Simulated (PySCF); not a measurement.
# Worked example: chemical shift, span and skew from a shielding tensor

CCl₂F₂, SMILES FC(F)(Cl)Cl. Atoms are numbered in the order given.

```xyz
5

F      0.0000    -1.0844     1.1314
C      0.0000     0.0000     0.3485
F      0.0000     1.0844     1.1314
Cl    -1.4723     0.0000    -0.6605
Cl     1.4723     0.0000    -0.6605
```
Charge 0, spin multiplicity 1.

Geometry: PBE-D3(BJ)/def2-SVP.

GIAO shieldings from PBE/pcSseg-1 run with PySCF, non-relativistic, no solvent. The symmetric part of the tensor of F1 has the principal values 104.3, 109.3, 227.5 ppm. The same nucleus in CFCl3 has σ = 133.6 ppm at this level (PySCF, at its B3LYP-D3(BJ)/def2-TZVP geometry). Without spin–orbit terms, shifts of atoms bonded to Cl or Br come out too high.

Q: Work out the isotropic shielding, the ¹⁹F shift against CFCl3, the span and the skew.

A: 
σ(iso) = (σ11 + σ22 + σ33)/3 = 147.0 ppm. δ = σ(ref) − σ(iso) = 133.6 − (147.0) = -13.4 ppm.
Span Ω = σ33 − σ11 = 123.2 ppm. Skew κ = 3(σ(iso) − σ22)/Ω = 0.92. Tumbling in solution averages the tensor to δ; in a static solid the shielding alone would spread this spin-1/2 line over Ω.
